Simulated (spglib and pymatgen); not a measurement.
```cif
data_Al4Ba4F20
_chemical_formula_sum 'Ba4 Al4 F20'
_space_group_name_H-M_alt 'P212121'
_space_group_IT_number 19
_space_group_name_Hall 'P 2ac 2ab'
_cell_length_a 4.87478
_cell_length_b 5.62625
_cell_length_c 13.72834
_cell_angle_alpha 90.000
_cell_angle_beta 90.000
_cell_angle_gamma 90.000
loop_
_space_group_symop_operation_xyz
  'x, y, z'
  '-x+1/2, -y, z+1/2'
  'x+1/2, -y+1/2, -z'
  '-x, y+1/2, -z+1/2'
loop_
_atom_site_label
_atom_site_type_symbol
_atom_site_symmetry_multiplicity
_atom_site_Wyckoff_symbol
_atom_site_fract_x
_atom_site_fract_y
_atom_site_fract_z
_atom_site_occupancy
Ba1 Ba 4 a 0.27551 0.15893 0.65795 1
Al1 Al 4 a 0.81815 0.35055 0.08379 1
F1 F 4 a 0.02335 0.15668 0.00083 1
F2 F 4 a 0.10600 0.35033 0.16735 1
F3 F 4 a 0.05355 0.10018 0.48056 1
F4 F 4 a 0.35081 0.04841 0.33304 1
F5 F 4 a 0.69945 0.09489 0.14825 1
```

Problem. List the strongest reflections for Cu Kα radiation (λ = 1.54184 Å).

Solution. Simulated powder pattern, Cu Kα, λ = 1.54184 Å (kinematic, ideal powder, no thermal factors, no anomalous dispersion; the 30 strongest lines at most, above 1 %, up to 2θ = 90°):

```json
[
 {"2θ (°)": "20.41", "d (Å)": "4.351", "I/Imax (%)": "11", "hkl": "(012)"},
 {"2θ (°)": "22.37", "d (Å)": "3.974", "I/Imax (%)": "37", "hkl": "(102)"},
 {"2θ (°)": "24.16", "d (Å)": "3.684", "I/Imax (%)": "42", "hkl": "(110)"},
 {"2θ (°)": "25.02", "d (Å)": "3.558", "I/Imax (%)": "100", "hkl": "(111)"},
 {"2θ (°)": "25.08", "d (Å)": "3.550", "I/Imax (%)": "46", "hkl": "(013)"},
 {"2θ (°)": "25.96", "d (Å)": "3.432", "I/Imax (%)": "25", "hkl": "(004)"},
 {"2θ (°)": "30.51", "d (Å)": "2.930", "I/Imax (%)": "10.0", "hkl": "(014)"},
 {"2θ (°)": "31.17", "d (Å)": "2.870", "I/Imax (%)": "11", "hkl": "(113)"},
 {"2θ (°)": "31.89", "d (Å)": "2.806", "I/Imax (%)": "32", "hkl": "(104)"},
 {"2θ (°)": "32.49", "d (Å)": "2.756", "I/Imax (%)": "29", "hkl": "(021)"},
 {"2θ (°)": "36.88", "d (Å)": "2.437", "I/Imax (%)": "15", "hkl": "(200)"},
 {"2θ (°)": "37.49", "d (Å)": "2.399", "I/Imax (%)": "19", "hkl": "(121)"},
 {"2θ (°)": "39.22", "d (Å)": "2.297", "I/Imax (%)": "10", "hkl": "(202)"},
 {"2θ (°)": "39.24", "d (Å)": "2.296", "I/Imax (%)": "21", "hkl": "(122)"},
 {"2θ (°)": "39.38", "d (Å)": "2.288", "I/Imax (%)": "27", "hkl": "(006)"},
 {"2θ (°)": "41.00", "d (Å)": "2.202", "I/Imax (%)": "27", "hkl": "(115)"},
 {"2θ (°)": "42.00", "d (Å)": "2.151", "I/Imax (%)": "12", "hkl": "(203)"},
 {"2θ (°)": "42.01", "d (Å)": "2.151", "I/Imax (%)": "59", "hkl": "(123)"},
 {"2θ (°)": "42.51", "d (Å)": "2.127", "I/Imax (%)": "11", "hkl": "(212)"},
 {"2θ (°)": "45.12", "d (Å)": "2.009", "I/Imax (%)": "20", "hkl": "(213)"},
 {"2θ (°)": "45.65", "d (Å)": "1.987", "I/Imax (%)": "20", "hkl": "(204)"},
 {"2θ (°)": "45.66", "d (Å)": "1.987", "I/Imax (%)": "17", "hkl": "(124)"},
 {"2θ (°)": "46.20", "d (Å)": "1.965", "I/Imax (%)": "11", "hkl": "(025)"},
 {"2θ (°)": "49.95", "d (Å)": "1.826", "I/Imax (%)": "13", "hkl": "(221)"},
 {"2θ (°)": "52.26", "d (Å)": "1.750", "I/Imax (%)": "12", "hkl": "(130)"},
 {"2θ (°)": "56.88", "d (Å)": "1.619", "I/Imax (%)": "8.9", "hkl": "(108)"},
 {"2θ (°)": "59.60", "d (Å)": "1.551", "I/Imax (%)": "9.9", "hkl": "(311)"},
 {"2θ (°)": "60.61", "d (Å)": "1.528", "I/Imax (%)": "17", "hkl": "(127)"},
 {"2θ (°)": "64.10", "d (Å)": "1.453", "I/Imax (%)": "8.8", "hkl": "(232)"},
 {"2θ (°)": "73.21", "d (Å)": "1.293", "I/Imax (%)": "8.3", "hkl": "(129)"}
]
```

Structure: Materials Project mp-4376, relaxed with DFT. (spglib and pymatgen; tolerance 0.01 Å.)
